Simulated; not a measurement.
# 1T-GeClBr monolayer in a perpendicular field, part 2 of 2

Wanted: the out-of-plane response of the 1T-GeClBr monolayer. A positive field points along +c.

Plane-wave DFT, PBE-D3(BJ), built-in PAW.

So far. Step 2 (Relaxing the slab): The lattice constant a goes from 3.164 to 3.945 Å.

### 3. Atoms held, field 0, start network

A sawtooth potential applies the field, turning back in the middle of the vacuum. With the dipole correction the typed value is the field outside the slab. The induced dipole is small, so the SCF threshold is tight.

The cell differs from the one that the last finished run ended in (c 36.384 → 21.110 Å).

input.yaml

```yaml
crystal:
  lattice:
    - [3.9447771765, 0.0, 0.0]
    - [-1.9723885882, 3.4162772471, 0.0]
    - [0.0, 0.0, 21.1096926626]
  atoms:
    - { symbol: Br, position: [0.6666666667, 0.3333333333, 0.4263444354] }
    - { symbol: Ge, position: [0.0, 0.0, 0.5050921333] }
    - { symbol: Cl, position: [0.3333333333, 0.6666666667, 0.5736555646] }
kpoints:
  mp_grid: { grid: [18, 18, 1] }
  band_path:
    path: [[0, 0, 0], [0.5, 0, 0], [0.33333333, 0.33333333, 0], [0, 0, 0]]
    npoints: 16
hamiltonian:
  xc: pbe
  dispersion: d3bj
scf:
  occupations: { method: fermi_dirac, width: 0.02585 }
  convergence: { dr2_threshold: 1.0e-10 }
efield:
  axis: 3
  dipole_correction: true
  ramp_position: 0.97
  ramp_width: 0.06
  amplitude: 0
output:
  dos: { projected: true, e_range: [-6, 5] }
  write_potential: true
  write_density: true
  volumetric_format: npy
  elf: true
```

The run is started by

```sh
> dft run input.yaml --threads 2 --pin off --max-ram 3072MiB --backend cpu --events-out ev --progress --plain --runs-dir out
```

Numbers of over 12 decimals in the logs are rounded to 6 here.

The log of the run:

```text
[...]
Crystal: 3 atoms, lattice volume = 284.484 Å³
Basis set: ecut = 420 eV, 5663 PW (Γ)
Bands: 18, of which v1, the nominal top of the filled ones, is band 14 counted from 1 (13 counted from 0)
Symmetry: 6 space group operations
[...]
k-points: 37 of 324 (time reversal used)
[...]
SCF iter   1: F=—  HF=-8160.161752 eV  |F-HF|=—  |Δ(HF+E_count)|=         —  Δρ=7.17e-4  dr2=2.49e-3  ethr=1.77e-3  p=-0.022 e·Å  D=-1.40e-2 V/Å  ΔV_dip=0.30 eV  dr2_dipole=6.94e-5  V_vac-E_F(+/−)=5.70/5.41 eV  ⟨swp⟩=8.1  Hψ=4022  notcnv=0
efield: sawtooth ramp at fractional position 0.9700 (set: `efield.ramp_position`, or a place that a band, a saddle search or an elastic batch's reference lends), width 0.0600; the density the first Hamiltonian is built on has a dipole p = -0.022 e·Å; the dipole correction subtracts the counter field D = -1.40e-2 V/Å, which shifts the + side's vacuum level by +0.30 eV against the − side's; the planar-averaged density in the ramp window peaks in size at 8.4e-6 e/Å³
[...]
SCF iter   2: F=—  HF=-8160.162299 eV  |F-HF|=—  |Δ(HF+E_count)|=   5.48e-4  Δρ=3.81e-4  dr2=9.14e-4  ethr=8.89e-6  p=-0.019 e·Å  D=-1.19e-2 V/Å  ΔV_dip=0.25 eV  dr2_dipole=8.43e-5  V_vac-E_F(+/−)=5.62/5.37 eV  ⟨swp⟩=2.9  Hψ=1776  notcnv=0
[...]
SCF iter  10: F=-8160.162479 eV  HF=-8160.162479 eV  |F-HF|=9.09e-13  |Δ(HF+E_count)|=  3.44e-10  Δρ=4.06e-8  dr2=9.09e-12  ethr=1.00e-12  p=-0.022 e·Å  D=-1.39e-2 V/Å  ΔV_dip=0.29 eV  dr2_dipole=2.70e-13  V_vac-E_F(+/−)=5.57/5.28 eV  ⟨swp⟩=2.9  Hψ=1568  notcnv=0
SCF 1 converged in 10 iterations: F = -8160.162479 eV  dr2 = 9.09e-12
[...]
NSCF: frozen V_eff on 49 k-points
efield: sawtooth ramp at fractional position 0.9700 (kept from the solve that this one continues, or follows in the run), width 0.0600; the density the first Hamiltonian is built on has a dipole p = -0.022 e·Å; the dipole correction subtracts the counter field D = -1.39e-2 V/Å, which shifts the + side's vacuum level by +0.29 eV against the − side's; the planar-averaged density in the ramp window peaks in size at 7.6e-6 e/Å³
WARN: The output density's exchange-correlation potential varies sharply where the density is thin. Do not read a vacuum level from v_tot or v_xc, or from such a field of the output density. On a cell that repeats whose density bears no net charge and no dipole along the vacuum's axis use v_es (v_loc + v_h of the components); under efield.dipole_correction with no amplitude use v_es + v_field, which holds any externa [...]
SCF converged after 10 iterations
Free energy (F): -8160.162479 eV
[...]
Internal energy: -8160.162479 eV  (E = F + TS)
E sigma→0 (E₀):  -8160.162479 eV
Fermi energy:    -2.514182 eV
Dipole field:    D = -0.013896 V/Å  (p = -0.021847 e·Å, saw-weighted, corrected)
Work function:   Φ+ = 5.5704 eV   Φ− = 5.2771 eV
Levels:          The Fermi level and band energies are counted from a zero that moves with the ramp; work functions are not
[...]
--- Band table (eV; the first three rows and the last of 37) ---
  k-point 0: bands = [... 10 lower, -5.5724, -4.9320, -4.9320, -4.3673, -1.2673, 0.0191, 0.0191, 2.3166]
  k-point 1: bands = [... 10 lower, -5.5651, -5.0816, -4.9406, -4.2424, -1.1512, -0.0218, 0.0531, 2.3687]
  k-point 2: bands = [... 10 lower, -5.5610, -5.3701, -4.9667, -4.0429, -0.8836, -0.0713, 0.1465, 2.5012]
  k-point 36: bands = [... 10 lower, -6.9509, -5.5814, -5.4510, -3.8939, 0.4484, 0.6311, 1.0846, 4.7386]
```

Run time: 31 s. Hardware: 2 threads of Intel Xeon at 2.50GHz (Skylake/Cascade Lake), shared host; peak memory 0.61 GiB; 61 s of CPU time.

Reading the cycles: dr2 is the Hartree energy of the density residual (eV), the measure of convergence; HF is the Harris–Foulkes estimate of the energy, which meets the free energy F at convergence.

Numbers from this step:

```
dipole along the normal            : -0.02185 e·Å
gap along the path                 : 2.576 eV
smallest direct gap along the path : 3.091 eV
step between the vacuum levels     : 0.2933 eV
ionisation energy, upper face      : 6.900 eV
electron affinity, upper face      : 4.324 eV
ionisation energy, lower face      : 6.606 eV
gap, the smaller of path and mesh  : 2.576 eV
```

Running mean over a fixed 2.8 Å (it still follows the layers) of the planar mean; the ramp of the sawtooth is left out. Electron's electrostatic potential energy less the Fermi level against z:

z (Å), electron's electrostatic potential energy less the Fermi level (eV) and a bar from the least value:
```
      3.0       5.28 #############################
      3.5       5.28 #############################
      4.0       5.28 #############################
      4.5       5.28 #############################
      5.0       5.28 #############################
      5.5       5.27 #############################
      6.0       5.25 #############################
      6.5       5.14 #############################
      7.0       4.58 ###########################
      7.5       2.73 ######################
      8.0       0.42 ###############
      8.5      -1.14 ###########
      9.0      -2.67 #######
      9.5      -4.41 ##
     10.0      -5.02 
     10.5      -4.37 ##
     11.0      -4.00 ###
     11.5      -3.54 ####
     12.0      -1.90 #########
     12.5       0.01 ##############
     13.0       1.59 ###################
     13.5       3.35 ########################
     14.0       4.87 ############################
     14.5       5.44 ##############################
     15.0       5.55 ##############################
     15.5       5.57 ##############################
     16.0       5.57 ##############################
     16.5       5.57 ##############################
     17.0       5.57 ##############################
     17.5       5.57 ##############################
     18.0       5.57 ##############################
```

The density of states has structure finer than the step of the table below, so its rows give means over 0.25 eV, whole bins alone (the curve runs from -6 to 3.24 eV). Peaks (eV: height): -4.950: 7.95, -4.760: 7.49, -3.900: 11.2, -3.050: 12.7, -2.940: 18.8, -1.400: 12.9, 3.070: 9.67.

Table of density of states by energy, zero at the Fermi level of the run, which the smearing sets inside the gap; means over each step:

```tsv
energy (eV)	density of states (states/eV a cell)
-5.50	0
-5.25	1.44
-5.00	3.19
-4.75	2.56
-4.50	2.17
-4.25	2.95
-4.00	5.09
-3.75	3.33
-3.50	2.13
-3.25	2.13
-3.00	9.66
-2.75	5.43
-2.50	1.90
-2.25	0
-2.00	0.292
-1.75	1.74
-1.50	4.91
-1.25	1.07
-1.00	0
-0.75	0
-0.50	0
-0.25	0
0.00	0
0.25	0
0.50	0
0.75	0
1.00	0
1.25	0.0838
1.50	0.254
1.75	0.446
2.00	1.37
2.25	2.41
2.50	2.94
2.75	3.08
3.00	5.28
```

Projected DOS per atom over height of the atomic layer and energy from the Fermi level. Layers: Br Ge Cl from below.

Ten even steps from '_' (0.00 states/eV) to '@' (4.41 states/eV), each cell a mean:
```
..%%..
__++__
__--__
__..__
______
______
______
______
______
______
______
--..::
______
::____
@@__++
::__--
::..==
::..==
....::
....::
______
______
```
Columns: height of the atomic layer (Å) from 9 to 12.1 (not evenly spaced); rows upwards: energy from the Fermi level (eV) from -5.96 to 3.22.

The electronic bands at the labelled points (eV, zero at the Fermi level of the run, which the smearing sets inside the gap):

```tsv
point	band 11	band 12	band 13	band 14	band 15	band 16	band 17	band 18
Γ	-3.06	-2.42	-2.42	-1.85	1.25	2.53	2.53	4.83
halfway	-3.61	-2.96	-2.58	-1.43	1.98	3.00	3.02	5.52
M	-3.90	-2.94	-2.75	-1.96	2.19	3.27	3.48	5.38
halfway	-4.05	-3.02	-2.91	-1.57	2.71	3.09	3.51	6.00
K	-4.44	-3.07	-2.94	-1.38	2.96	3.15	3.60	7.25
halfway	-3.45	-3.03	-2.75	-1.34	2.46	2.68	3.21	5.81
Γ	-3.06	-2.42	-2.42	-1.85	1.25	2.53	2.53	4.83
```

Valence density in the ca plane at fractional y = 0.000, with atoms of Ge within 0.2 Å of it. It is the smooth field of the valence electrons, not physical close to the nuclei.

Values in e/Å³, 6 rows by 16 columns, each cell a mean:
```
 0  0  0  0  0  0  1  8  0  0  0  0  0  0  0  0
 0  0  0  0  0  0  0  0  0  0  0  0  0  0  0  0
 0  0  0  0  0  0  0  0  0  0  0  0  0  0  0  0
 0  0  0  0  0  0  0  0  0  0  0  0  0  0  0  0
 0  0  0  0  0  0  0  1  0  0  0  0  0  0  0  0
 0  0  0  0  0  0  1 16  0  0  0  0  0  0  0  0
```
Columns run along c (16.0 Å, from fractional 0.16 to 0.92 of the cell), rows up along a (3.9 Å). Atoms in or near the plane, at fractional coordinates: Ge at (0.51, 0.00).

Electrostatic potential energy in the ca plane at fractional y = 0.000, with atoms of Ge within 0.2 Å of it. With pseudopotentials it is smooth inside the atoms' cores, unlike the true potential.

Ten even steps from '0' (-26 eV) to '9' (3 eV), each cell a mean:
```
99999999999999998500001689999999999999999999
99999999999999998730015789999999999999999999
99999999999999998876567899999999999999999999
99999999999999888888888889999999999999999999
99999999999999877889998888999999999999999999
99999999999999888888888889999999999999999999
99999999999999988887778899999999999999999999
99999999999999998863246899999999999999999999
99999999999999998610003789999999999999999999
99999999999999998500001689999999999999999999
```
Columns run along c (16.0 Å, from fractional 0.16 to 0.92 of the cell; values clipped at the 3rd and 97th percentile), rows up along a (3.9 Å). Atoms in or near the plane, at fractional coordinates: Ge at (0.51, 0.00).

ELF in the ca plane at fractional y = 0.000, with atoms of Ge within 0.2 Å of it. It is the smooth field of the valence electrons, not physical close to the nuclei.

Ten even steps from '0' (0.00) to '9' (0.80), each cell a mean:
```
00000000000000000000135201452000000000000000
00000000000000000011124544531100000000000000
00000000000000001356543444323432100000000000
00000000000000014689874211257875310000000000
00000000000000125799996201479986410000000000
00000000000000024799985201378986310000000000
00000000000000013578753232235654200000000000
00000000000000000233323455432211000000000000
00000000000000000000135423542000000000000000
00000000000000000000135201353000000000000000
```
Columns run along c (16.0 Å, from fractional 0.09 to 0.84 of the cell), rows up along a (3.9 Å). Atoms in or near the plane, at fractional coordinates: Ge at (0.51, 0.00).

The gap is 2.58 eV, with the valence edge 6.90 eV and the conduction edge 4.32 eV under the upper vacuum level.

### 4. Atoms held, field 0.1 V/Å

Edit input.yaml of step 3 so:

```diff
@@ -23,7 +23,6 @@
   dipole_correction: true
-  ramp_position: 0.97
-  ramp_width: 0.06
-  amplitude: 0
+  ramp_position: 0.9289
+  ramp_width: 0.1421
+  amplitude: 0.1
 output:
-  dos: { projected: true, e_range: [-6, 5] }
   write_potential: true
@@ -31,2 +30 @@
   volumetric_format: npy
-  elf: true
```

The log of the run:

```text
[...]
Crystal: 3 atoms, lattice volume = 284.484 Å³
Basis set: ecut = 420 eV, 5663 PW (Γ)
Bands: 18, of which v1, the nominal top of the filled ones, is band 14 counted from 1 (13 counted from 0)
Symmetry: 6 space group operations
[...]
k-points: 37 of 324 (time reversal used)
[...]
--- Band table (eV; the first three rows and the last of 37) ---
  k-point 0: bands = [... 10 lower, -5.5742, -4.9537, -4.9537, -4.3791, -1.2760, 0.0116, 0.0116, 2.0600]
  k-point 1: bands = [... 10 lower, -5.5677, -5.1025, -4.9618, -4.2539, -1.1598, -0.0298, 0.0456, 2.1072]
  k-point 2: bands = [... 10 lower, -5.5625, -5.3908, -4.9865, -4.0533, -0.8916, -0.0806, 0.1390, 2.2346]
  k-point 36: bands = [... 10 lower, -6.9574, -5.5832, -5.4679, -3.9020, 0.4389, 0.6223, 1.0770, 4.7106]
[key lines of the parts left out:]
SCF converged after 12 iterations
Free energy (F): -8160.161998 eV
Fermi energy:    -2.522956 eV
Dipole field:    D = 0.007786 V/Å  (p = 0.012240 e·Å, saw-weighted, corrected)
```

It took 33 s on 2 threads; peak memory 0.58 GiB; 64 s of CPU time.

The dipole is 0.0122 e·Å, 0.0341 e·Å from its value without field, and the gap 2.576 eV.

### 5. Single point, field -0.1 V/Å

Edit input.yaml of step 4 so:

```diff
@@ -25,3 +25,3 @@
   ramp_width: 0.1421
-  amplitude: 0.1
+  amplitude: -0.1
 output:
```

The log of the run:

```text
[...]
Crystal: 3 atoms, lattice volume = 284.484 Å³
Basis set: ecut = 420 eV, 5663 PW (Γ)
Bands: 18, of which v1, the nominal top of the filled ones, is band 14 counted from 1 (13 counted from 0)
Symmetry: 6 space group operations
[...]
k-points: 37 of 324 (time reversal used)
[...]
--- Band table (eV; the first three rows and the last of 37) ---
  k-point 0: bands = [... 10 lower, -5.5722, -4.9109, -4.9109, -4.3555, -1.2595, 0.0259, 0.0259, 2.3437]
  k-point 1: bands = [... 10 lower, -5.5638, -5.0613, -4.9201, -4.2311, -1.1435, -0.0146, 0.0599, 2.3953]
  k-point 2: bands = [... 10 lower, -5.5607, -5.3496, -4.9474, -4.0329, -0.8765, -0.0630, 0.1534, 2.5267]
  k-point 36: bands = [... 10 lower, -6.9451, -5.5801, -5.4346, -3.8865, 0.4571, 0.6391, 1.0916, 4.7494]
[key lines of the parts left out:]
SCF converged after 12 iterations
Free energy (F): -8160.166368 eV
Fermi energy:    -2.506051 eV
Dipole field:    D = -0.035568 V/Å  (p = -0.055918 e·Å, saw-weighted, corrected)
```

Wall time 33 s (2 threads); peak memory 0.59 GiB; 64 s of CPU time.

The dipole is -0.0559 e·Å, -0.0341 e·Å from its value without field, and the gap 2.575 eV.

### 6. Response, atoms held

This step: plane-wave DFT, PBE-D3(BJ), built-in PAW; response to a field along the normal, atoms held.

The dipoles give the slope, and the difference of two potentials shows where the field is screened.

Numbers from this step:

* equivalent conductor thickness p/(ε₀AE): 4.576 Å
* distance between the outer atoms: 3.110 Å

The dipole of the cell by applied field:

```tsv
applied field (V/Å)	dipole of the cell (e·Å)
-0.1000	-0.0559
0.0000	-0.0218
0.1000	0.0122
```

Local field over the applied field, running mean. From the potentials at -0.1 and 0.1 V/Å; running mean over 2.5 Å. Local field over applied field against z:

```tsv
z (Å)	local field over applied field
4.5	0.999
5.0	0.998
5.5	0.993
6.0	0.977
6.5	0.935
7.0	0.843
7.5	0.698
8.0	0.529
8.5	0.358
9.0	0.215
9.5	0.129
10.0	0.0944
10.5	0.0891
11.0	0.109
11.5	0.159
12.0	0.253
12.5	0.398
13.0	0.565
13.5	0.727
14.0	0.861
14.5	0.945
15.0	0.982
15.5	0.994
16.0	0.998
16.5	1.000
17.0	1.000
```

Electrons, planar mean, per unit field. Induced electron density against z:

```tsv
z (Å)	induced electron density (e/Å³ per V/Å)
4.10	8.5e-7
4.40	1.8e-6
4.84	5.5e-6
5.13	1.2e-5
5.57	3.4e-5
5.86	7.0e-5
6.16	1.4e-4
6.60	3.7e-4
6.89	6.9e-4
7.18	0.00122
7.62	0.00252
7.92	0.00337
8.36	0.00287
8.65	0.00169
8.94	0.00105
9.38	4.8e-4
9.68	-3.9e-5
9.97	-3.6e-4
10.41	-3.5e-4
10.70	1.2e-4
11.14	1.9e-4
11.43	-3.0e-4
11.73	-8.0e-4
12.17	-0.00147
12.46	-0.00210
12.75	-0.00306
13.19	-0.00291
13.49	-0.00198
13.93	-8.7e-4
14.22	-4.7e-4
14.51	-2.4e-4
14.95	-8.4e-5
15.25	-4.0e-5
15.54	-1.9e-5
15.98	-6.0e-6
16.27	-2.7e-6
16.71	-8.5e-7
17.00	-3.9e-7
```

The smaller of the gaps on the path and on the k-mesh, counted as 0 under 0.03 eV. The gap stays at 2.58 eV for applied field from -0.1 to 0.1 V/Å.

By hand: between -0.1 and 0.1 V/Å the dipole changes by 0.06816 e·Å, a slope of 0.3408 e·Å²/V. A perfect conductor of thickness t has p = ε₀AEt, so t = 180.95 × 0.3408 / 13.476 = 4.58 Å (e/ε₀ = 180.95 V·Å, A in Å²).

The induced dipole is that of a conductor 4.58 Å thick.

### 7. Results

| Property | Result |
| --- | --- |
| gap without field | 2.58 eV |
| ionisation energy, upper face | 6.90 eV |
| electron affinity, upper face | 4.32 eV |
| step between the vacuum levels | 0.293 eV |
| equivalent conductor thickness, atoms held | 4.58 Å |

In words: The induced dipole equals that of a perfect conductor 4.58 Å thick, while the outer atoms lie 3.11 Å apart; an out-of-plane ε follows only once a thickness t is chosen, by 1 − 1/ε = 4.58 Å / t. The two faces differ: the vacuum level above lies 0.29 eV higher than the one below. The gap stays within 0.01 eV of 2.58 eV over the fields run, up to 0.1 V/Å in size. Semilocal functionals give gaps that are too small, and excitons are not included. Spin-orbit coupling is left out.

[Logs are printed without paths, hosts, clocks, repeated set-up lines and the standing remarks that a program may print on its own settings, such as how far it seeks lower states.]

[Hosts, paths, dates, database ids (printed as entryN), source tags and the programs' standing remarks are cut or masked in the printed files.]

[Maps of the electrostatic potential energy from the program leave out the sawtooth potential of an applied field or a dipole correction, so their vacuum need not be flat; planar profiles and work functions include it.]

[The density of states shown here was stored with 400 of the rows of the run's finer table, so its peaks can read low, often by over a quarter, or be missed, and its means over a window can be off by a tenth or more.]
